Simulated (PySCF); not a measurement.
Gas-phase reaction: AlH2Cl + 2 CH3CCl3 + AlCl → 2 Al + 4 CH2Cl2

Energies from PySCF (xtb for GFN2), thermal terms from the rigid-rotor harmonic-oscillator model, ideal gas at 1 bar. † marks an energy on the PBE0/def2-TZVP geometry and frequencies; other levels use their own. MP2 and CCSD(T) freeze the core. 6-31G* has spherical d functions here. Open shells (unrestricted): Al (multiplicity 2); the rest are closed-shell singlets. GFN2 has no spin-polarisation term. Spin-orbit splitting is ignored; it lowers the true energy and changes the entropy of Al. AlH2Cl: computed as isolated molecules; such fragments, hydroxides, amides, oligomers or adducts are transient or little studied in the gas. MP2 isn't extrapolated to the basis-set limit. CCSD(T) isn't extrapolated to the basis-set limit.

| level | ΔH°(298 K), kJ |
|---|---|
| BLYP/def2-TZVP† | (withheld) |
| CCSD(T)/def2-SVP† | 768 |
| GFN2-xTB | (withheld) |
| HF/6-31G* | (withheld) |
| MP2/def2-SVP† | 804 |
| MP2/def2-TZVPP† | 771 |
| PBE/def2-TZVP† | 698 |
| PBE0/def2-SVP† | 755 |
| r2SCAN/def2-TZVP† | 748 |
| LDA/def2-TZVP† | (withheld) |

Task: Some entries are withheld; supply them.

Result: 
- BLYP/def2-TZVP†, ΔH°(298 K), kJ: 669
- GFN2-xTB, ΔH°(298 K), kJ: 1247
- HF/6-31G*, ΔH°(298 K), kJ: 608
- LDA/def2-TZVP†, ΔH°(298 K), kJ: 794
